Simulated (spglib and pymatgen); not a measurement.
```cif
data_H2Na2O2
_chemical_formula_sum 'Na2 H2 O2'
_space_group_name_H-M_alt 'P21'
_space_group_IT_number 4
_space_group_name_Hall 'P 2yb'
_cell_length_a 3.42587
_cell_length_b 3.34644
_cell_length_c 5.29520
_cell_angle_alpha 90.000
_cell_angle_beta 107.300
_cell_angle_gamma 90.000
loop_
_atom_site_label
_atom_site_type_symbol
_atom_site_symmetry_multiplicity
_atom_site_Wyckoff_symbol
_atom_site_fract_x
_atom_site_fract_y
_atom_site_fract_z
_atom_site_occupancy
Na1 Na 2 a 0.15946 0.79660 0.30562 1
H1 H 2 a 0.54120 0.42955 0.07654 1
O1 O 2 a 0.63468 0.27380 0.23872 1
```

Which lines does a powder of this crystal give with Cu Kα radiation (λ = 1.54184 Å)?

Simulated powder pattern, Cu Kα, λ = 1.54184 Å (kinematic, ideal powder, no thermal factors, no anomalous dispersion; the 30 strongest lines at most, above 1 %, up to 2θ = 90°):

```
2θ (°)  d (Å)  I/Imax (%)       hkl
------  -----  ----------  --------
17.54   5.056         9.5     (001)
32.07   2.791         5.5     (011)
35.51   2.528          68     (002)
36.90   2.436         9.7     (101)
37.97   2.370          12  (-1 0 2)
38.49   2.339         100     (110)
38.83   2.319          78  (-1 1 1)
44.94   2.017          20     (012)
46.09   1.969          15     (111)
46.98   1.934          21  (-1 1 2)
51.87   1.763         3.5     (102)
53.23   1.721         3.0  (-1 0 3)
53.52   1.712          26  (-2 0 1)
54.45   1.685         5.1     (003)
54.87   1.673          22     (020)
56.25   1.635         1.7     (200)
59.25   1.559          24     (112)
60.50   1.530          20  (-1 1 3)
64.25   1.450         1.7  (-2 1 2)
64.94   1.436         7.7     (201)
66.82   1.400         7.8  (-2 0 3)
67.08   1.395          15     (022)
67.97   1.379         3.1     (121)
68.67   1.367         3.6  (-1 2 2)
71.49   1.320         3.4     (211)
73.30   1.292         3.8  (-2 1 3)
78.55   1.218         2.0     (202)
80.21   1.197          11  (-2 2 1)
80.97   1.187         2.6     (023)
81.39   1.182         5.6     (014)
```

Structure: Materials Project mp-626000, relaxed with DFT. By spglib and pymatgen, symprec 0.01 Å.
